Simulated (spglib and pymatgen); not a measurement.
Simulated powder pattern, Cu Kα, λ = 1.54184 Å (kinematic, ideal powder, no thermal factors, no anomalous dispersion; the 14 strongest lines at most, above 1 %, up to 2θ = 90°):

```
2θ (°)  I/Imax (%)
------  ----------
9.76           100
15.95           28
18.86           94
23.36           71
23.70           73
25.33           62
27.73           33
28.19           32
28.60           53
30.56           66
31.36           45
32.23           25
37.51           34
38.26           49
```

Q: Pick the candidate that matches the pattern.
(A) RbGeBiS4, P2₁/c (No. 14), a = 6.7194 Å, b = 6.9595 Å, c = 18.2905 Å, α = γ = 90.00°, β = 108.21°
(B) CsSiBiS4, P2₁/c (No. 14), a = 9.4975 Å, b = 7.1273 Å, c = 13.1058 Å, α = γ = 90.00°, β = 108.09°
(C) CsGeBiS4, P2₁/c (No. 14), a = 6.7032 Å, b = 7.0311 Å, c = 19.1921 Å, α = γ = 90.00°, β = 109.20°
(D) CsSmGeS4, P2₁2₁2₁ (No. 19), a = 6.5907 Å, b = 6.8614 Å, c = 18.0861 Å, α = β = γ = 90.00°

A: C, CsGeBiS4, P2₁/c (No. 14), a = 6.7032 Å, b = 7.0311 Å, c = 19.1921 Å, α = γ = 90.00°, β = 109.20°

Other candidates: RbGeBiS4, DFT-relaxed, Materials Project mp-559227; CsSmGeS4, DFT-relaxed, Materials Project mp-556979; CsSiBiS4, DFT-relaxed, Materials Project mp-558426.

The structure is the DFT-relaxed one (GGA, GGA+U or r2SCAN) of Materials Project entry mp-553970. By spglib and pymatgen, symprec 0.01 Å.
